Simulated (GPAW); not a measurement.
# STM contrast on S/Au(100)

Aim: Tersoff-Hamann images of S/Au(100) at several biases.

Method: GPAW, PAW setups; slab in vacuum, relaxation, in the first sound run; inputs show where later runs differ, in GPAW 26.7.0.

## Step 1: The starting structure

The cell holds 5 atoms: 4 Au and 1 S. Cell: a = 2.885 Å, b = 2.885 Å, c = 25.617 Å, α = 90.0°, β = 90.0°, γ = 90.0°. Vacuum lies along c.

Structure file:

```cif
data_structure
_symmetry_space_group_name_H-M 'P 1'
_symmetry_Int_Tables_number 1
_cell_length_a 2.8850
_cell_length_b 2.8850
_cell_length_c 25.6173
_cell_angle_alpha 90.000
_cell_angle_beta 90.000
_cell_angle_gamma 90.000
_cell_volume 213.22
loop_
_atom_site_label
_atom_site_type_symbol
_atom_site_fract_x
_atom_site_fract_y
_atom_site_fract_z
_atom_site_occupancy
Au1 Au 0.50000 0.50000 0.35133 1
Au2 Au 0.00000 0.00000 0.43096 1
Au3 Au 0.50000 0.50000 0.51059 1
Au4 Au 0.00000 0.00000 0.59023 1
S5 S 0.50000 0.50000 0.64867 1
```

## Step 2: Relaxation

The atoms are relaxed first, since the surface dipole, and with it the work function, follows the positions of the outer layers. The lowest 2 atoms are held at bulk positions and keep their forces.

Contents of run.py:

```python
import json
import numpy as np
from ase import Atoms
from ase.constraints import FixAtoms
from ase.optimize import BFGS
from gpaw import GPAW, PW

slab = Atoms(
    ['Au', 'Au', 'Au', 'Au', 'S'],
    positions=[
        [1.44250, 1.44250, 9.00000],
        [0.00000, 0.00000, 11.04000],
        [1.44250, 1.44250, 13.08000],
        [0.00000, 0.00000, 15.12000],
        [1.44250, 1.44250, 16.61727]],
    cell=[[2.885, 0.0, 0.0], [0.0, 2.885, 0.0], [0.0, 0.0, 25.61727]],
    pbc=[True, True, False])

slab.calc = GPAW(mode=PW(400), xc='PBE', kpts={'size': (11, 11, 1), 'gamma': True},
                 occupations={'name': 'fermi-dirac', 'width': 0.1}, nbands='160%',
                 convergence={'density': 1e-05}, maxiter=200,
                 poissonsolver={'dipolelayer': 'xy'},
                 symmetry={'tolerance': 1e-3, 'extra_ids': [1, 1, 0, 0, 0]}, txt='slab.txt')
result = {}
slab.set_constraint(FixAtoms([0, 1]))
path = []
opt = BFGS(slab, maxstep=0.2)
opt.attach(lambda: path.append((slab.get_potential_energy(), slab.positions.tolist(), slab.get_forces().tolist())))
result['relaxed'] = bool(opt.run(fmax=0.03, steps=40))
result['path'] = path
energy = slab.get_potential_energy()
fermi = slab.calc.get_fermi_level()
v = slab.calc.get_electrostatic_potential().mean((0, 1)) - fermi
n = slab.calc.get_pseudo_density().mean((0, 1))
L = slab.cell[2, 2]
z = np.arange(len(v)) * L / len(v)
low, high = slab.positions[:, 2].min(), slab.positions[:, 2].max()
below, above = np.interp([low - 6.8, high + 6.8], z, v)
slopes = [np.interp(x, z, np.gradient(v, z)) for x in (low - 6.8, high + 6.8)]
eps = np.array([[slab.calc.get_eigenvalues(k, s) for k in range(len(slab.calc.get_ibz_k_points()))]
                for s in range(slab.calc.get_number_of_spins())]) - fermi
top, bottom = eps[eps < 0].max(), eps[eps > 0].min()
dipole = slab.get_dipole_moment()[2]
print(f'energy {energy:.4f} eV, Fermi level {fermi:.4f} eV, dipole {dipole:.5f} e A')
print(f'potential 6.8 A off the faces, from the Fermi level: lower {below:.4f} eV, upper {above:.4f} eV')
print(f'slope of the potential there: lower {slopes[0]:.5f}, upper {slopes[1]:.5f} eV/A')
print(f'nearest levels on the mesh: {top:.4f} and {bottom:.4f} eV')
print('magnetic moment', round(slab.get_magnetic_moment(), 3))
result.update(energy=energy, fermi=fermi, dipole=dipole, below=below, above=above, slopes=slopes, edges=[top, bottom],
              z=z.tolist(), v=v.tolist(), n=n.tolist(), positions=slab.positions.tolist(),
              forces=slab.get_forces(apply_constraint=False).tolist(), moments=slab.get_magnetic_moments().tolist())
json.dump(result, open('result.json', 'w'))
```

The run is started by

```console
$ OMP_NUM_THREADS=1 OPENBLAS_NUM_THREADS=1 python run.py
```

Output:

```text
Step          Energy          fmax
BFGS:    0      -14.482189        2.246054
BFGS:    1      -14.571194        1.931527
BFGS:    2      -14.808366        0.667422
BFGS:    3      -14.833603        0.668734
BFGS:    4      -14.855529        0.735191
BFGS:    5      -14.874813        0.658507
BFGS:    6      -14.898616        0.618916
BFGS:    7      -14.927616        0.837804
BFGS:    8      -14.959297        0.870682
BFGS:    9      -14.982548        0.728219
BFGS:   10      -15.000153        0.517503
BFGS:   11      -15.017348        0.261958
BFGS:   12      -15.024834        0.093010
BFGS:   13      -15.025655        0.020071
energy -14.9932 eV, Fermi level 0.4340 eV, dipole -0.03554 e A
potential 6.8 A off the faces, from the Fermi level: lower 5.0505 eV, upper 5.8171 eV
slope of the potential there: lower 0.00001, upper -0.00001 eV/A
nearest levels on the mesh: -0.0041 and 0.0899 eV
magnetic moment 0.0
```

The job ended after 20 min (1 thread of Arm Neoverse V1, shared host; peak memory 0.24 GiB).

The steps of the relaxation:

```
step  energy less that of the first step (eV)  largest force (eV/Å)
   1                                   0.0000                2.2461
   2                                  -0.0905                1.9315
   3                                  -0.3306                0.6674
   4                                  -0.3559                0.6687
   5                                  -0.3778                0.7352
   6                                  -0.3971                0.6585
   7                                  -0.4209                0.6189
   8                                  -0.4498                0.8378
   9                                  -0.4814                0.8707
  10                                  -0.5046                0.7282
  11                                  -0.5220                0.5175
  12                                  -0.5387                0.2620
  13                                  -0.5458                0.0930
  14                                  -0.5466                0.0201
```

The atoms that moved most (Å):

```
atom     dx     dy     dz  length
  S5  0.000  0.000  0.739   0.739
 Au4  0.000  0.000  0.270   0.270
 Au3  0.000  0.000  0.127   0.127
```

The relaxed structure:

```xyz
5
Lattice="2.8850 0.0000 0.0000 0.0000 2.8850 0.0000 0.0000 0.0000 25.6173" Properties=species:S:1:pos:R:3
Au    1.4425    1.4425    9.0000
Au    0.0000    0.0000   11.0400
Au    1.4425    1.4425   13.2074
Au    0.0000    0.0000   15.3899
S     1.4425    1.4425   17.3560
```

This step gave:

```yaml
dipole_along_the_normal: -0.03554 e·Å
levels_nearest_the_fermi_level_on_the_mesh: -0.004134, 0.08987 eV from the Fermi level
upper_work_function: 5.817 eV
lower_work_function: 5.050 eV
```

Electrostatic potential energy of an electron (without an applied field's), less the Fermi level, planar mean against z:

z (Å), electrostatic potential energy of an electron (without an applied field's), less the Fermi level, planar mean (eV) and a bar from the least value:
```
      0.0        5.4 ##############################
      0.5        5.1 #############################
      1.0        5.1 #############################
      1.5        5.1 #############################
      2.0        5.1 #############################
      2.5        5.1 #############################
      3.0        5.1 #############################
      3.5        5.1 #############################
      4.0        5.1 #############################
      4.5        5.1 #############################
      5.0        5.0 #############################
      5.5        5.0 #############################
      6.0        5.0 #############################
      6.5        5.0 #############################
      7.0        4.8 #############################
      7.5        4.2 ############################
      8.0        1.5 #########################
      8.5       -8.6 #############
      9.0      -19.3 
      9.5       -9.0 #############
     10.0       -1.4 #####################
     10.5       -8.3 #############
     11.0      -19.7 
     11.5      -10.3 ###########
     12.0       -0.8 ######################
     12.5       -4.0 ##################
     13.0      -17.2 ###
     13.5      -15.1 #####
     14.0       -2.5 ####################
     14.5       -1.2 ######################
     15.0      -12.3 #########
     15.5      -18.9 #
     16.0       -6.3 ################
     16.5       -0.8 ######################
     17.0      -10.3 ###########
     17.5      -17.4 ###
     18.0       -1.2 ######################
     18.5        4.3 ############################
     19.0        5.5 ##############################
     19.5        5.8 ##############################
     20.0        5.8 ##############################
     20.5        5.8 ##############################
     21.0        5.8 ##############################
     21.5        5.8 ##############################
     22.0        5.8 ##############################
     22.5        5.8 ##############################
     23.0        5.8 ##############################
     23.5        5.8 ##############################
     24.0        5.8 ##############################
     24.5        5.8 ##############################
     25.0        5.8 ##############################
     25.5        5.6 ##############################
```

The pseudo valence density, planar mean oscillates, so the rows of the table below give means over windows of 2.13 Å about each position, cut where the curve ends. Its maxima inside the range that stand out by 2 % of the span (Å: e/Å³): 9.0: 1.11, 11.1: 1.10, 13.2: 1.11, 15.4: 1.12, 17.1: 0.446, 17.7: 0.425. Its minima: 10.0: 0.335, 12.2: 0.282, 14.3: 0.275, 16.4: 0.313, 17.3: 0.383.

The pseudo valence density, planar mean by z; means over each step:

z (Å), pseudo valence density, planar mean (e/Å³) and a bar:
```
     3.19       0.00 
     5.32       0.00 
     7.46       0.11 #####
     9.58       0.64 ##############################
    11.71       0.61 ############################
    13.84       0.61 ############################
    15.97       0.61 #############################
    18.11       0.23 ###########
    20.23       0.00 
    22.36       0.00
```

The relaxation lowered the energy of the cell by 0.547 eV (energies extrapolated to zero smearing; the optimiser's log prints free energies). The largest force left on a free atom is 0.020 eV/Å.

## Step 3: The slab's potential

With the geometry fixed, the planar mean of the potential gives the vacuum level on each side.

This step: GPAW, PAW setups; slab in vacuum (GPAW 26.7.0).

run.py, as its differences from that of step 2:

```diff
@@ -3,4 +3,3 @@
 from ase import Atoms
-from ase.constraints import FixAtoms
-from ase.optimize import BFGS
+from ase.dft.stm import STM
 from gpaw import GPAW, PW
@@ -12,5 +11,5 @@
         [0.00000, 0.00000, 11.04000],
-        [1.44250, 1.44250, 13.08000],
-        [0.00000, 0.00000, 15.12000],
-        [1.44250, 1.44250, 16.61727]],
+        [1.44250, 1.44250, 13.20740],
+        [-0.00000, 0.00000, 15.38988],
+        [1.44250, 1.44250, 17.35605]],
     cell=[[2.885, 0.0, 0.0], [0.0, 2.885, 0.0], [0.0, 0.0, 25.61727]],
@@ -22,10 +21,4 @@
                  poissonsolver={'dipolelayer': 'xy'},
-                 symmetry={'tolerance': 1e-3, 'extra_ids': [1, 1, 0, 0, 0]}, txt='slab.txt')
+                 symmetry={'tolerance': 1e-3}, txt='slab.txt')
 result = {}
-slab.set_constraint(FixAtoms([0, 1]))
-path = []
-opt = BFGS(slab, maxstep=0.2)
-opt.attach(lambda: path.append((slab.get_potential_energy(), slab.positions.tolist(), slab.get_forces().tolist())))
-result['relaxed'] = bool(opt.run(fmax=0.03, steps=40))
-result['path'] = path
 energy = slab.get_potential_energy()
@@ -51,2 +44,16 @@
               forces=slab.get_forces(apply_constraint=False).tolist(), moments=slab.get_magnetic_moments().tolist())
+
+# Images need the states of the whole zone, up to time reversal
+slab.calc = slab.calc.fixed_density(symmetry={'point_group': False}, txt='states.txt', nbands='250%',
+                                    convergence={'bands': 'CBM+1.3'})
+stm = STM(slab)
+result['stm'] = []
+for bias in [-1.0, 1.0]:
+    height = high + 3.0
+    current = stm.get_averaged_current(bias, height)
+    x, y, h = stm.scan(bias, current)
+    i, f = divmod(height / L * stm.ldos.shape[2], 1)
+    I = abs((1 - f) * stm.ldos[:, :, int(i)] + f * stm.ldos[:, :, int(i) + 1])
+    print(f'bias {bias} V: mean current at 3.0 A {current:.4e}, corrugation {np.ptp(h):.4f} A')
+    result['stm'].append(dict(bias=bias, current=current, h=(h - high).tolist(), I=I.tolist()))
 json.dump(result, open('result.json', 'w'))
```

Output:

```text
energy -14.9932 eV, Fermi level 0.4340 eV, dipole -0.03552 e A
potential 6.8 A off the faces, from the Fermi level: lower 5.0506 eV, upper 5.8170 eV
slope of the potential there: lower 0.00001, upper -0.00001 eV/A
nearest levels on the mesh: -0.0041 and 0.0899 eV
magnetic moment 0.0
bias -1.0 V: mean current at 3.0 A 5.6070e-05, corrugation 0.3231 A
bias 1.0 V: mean current at 3.0 A 3.5580e-05, corrugation 0.3303 A
```

The job ended after 4.9 min (1 thread; peak memory 0.57 GiB).

This step gave:

* dipole along the normal: -0.03552 e·Å
* levels nearest the Fermi level on the mesh: -0.004147, 0.08992 eV from the Fermi level
* lower work function: 5.051 eV
* corrugation -1: 0.3231 Å
* corrugation 1: 0.3303 Å

The electrostatic potential energy of an electron (without an applied field's), less the Fermi level, planar mean oscillates, so the rows of the table below give means over windows of 2.13 Å about each position, cut where the curve ends. Its maxima inside the range that stand out by 2 % of the span (Å: eV): 10.0: -1.37, 12.2: -0.387, 14.3: -0.167, 16.4: -0.685. Its minima: 9.0: -19.4, 11.0: -19.7, 13.2: -19.7, 15.4: -19.7, 17.4: -19.6.

Electrostatic potential energy of an electron (without an applied field's), less the Fermi level, planar mean against z; means over each step:

```
z (Å)  electrostatic potential energy of an electron (without an applied field's), less the Fermi level, planar mean (eV)
 1.06                                                                                                                5.08
 3.19                                                                                                                5.05
 5.32                                                                                                                5.04
 7.46                                                                                                                2.52
 9.58                                                                                                               -9.66
11.71                                                                                                               -8.98
13.84                                                                                                               -8.83
15.97                                                                                                               -9.40
18.11                                                                                                               -3.60
20.23                                                                                                                5.79
22.36                                                                                                                5.82
24.50                                                                                                                5.80
```

The pseudo valence density, planar mean oscillates, so the rows of the table below give means over windows of 2.13 Å about each position, cut where the curve ends. Its maxima inside the range that stand out by 2 % of the span (Å: e/Å³): 9.0: 1.11, 11.1: 1.10, 13.2: 1.11, 15.4: 1.12, 17.1: 0.446, 17.7: 0.425. Its minima: 10.0: 0.335, 12.2: 0.282, 14.3: 0.275, 16.4: 0.313, 17.3: 0.383.

The pseudo valence density, planar mean by z; means over each step:

z (Å), pseudo valence density, planar mean (e/Å³) and a bar:
```
     3.19       0.00 
     5.32       0.00 
     7.46       0.11 #####
     9.58       0.64 ##############################
    11.71       0.61 ############################
    13.84       0.61 ############################
    15.97       0.61 #############################
    18.11       0.23 ###########
    20.23       0.00 
    22.36       0.00
```

Tip height over the top atom over a1 and a2. Sample bias -1 V, constant current at the mean current 3.0 Å over the top atom.

Ten even steps from '0' (2.81 Å) to '9' (3.13 Å):
```
00123455543210
11234566654321
22345677765432
33457788877543
34567899987654
45678999998765
45678999998765
45678999998765
34567899987654
33457788877543
22345677765432
11234566654321
00123455543210
00123344433210
```
Columns: a1 from 0 to 0.929; rows upwards: a2 from 0 to 0.929.

(Continued in part 2 of 2.)

[Logs are printed without paths, hosts, clocks, repeated set-up lines and the standing remarks that a program may print on its own settings, such as how far it seeks lower states.]

[Hosts, paths, dates, database ids (printed as entryN), source tags and the programs' standing remarks are cut or masked in the printed files.]
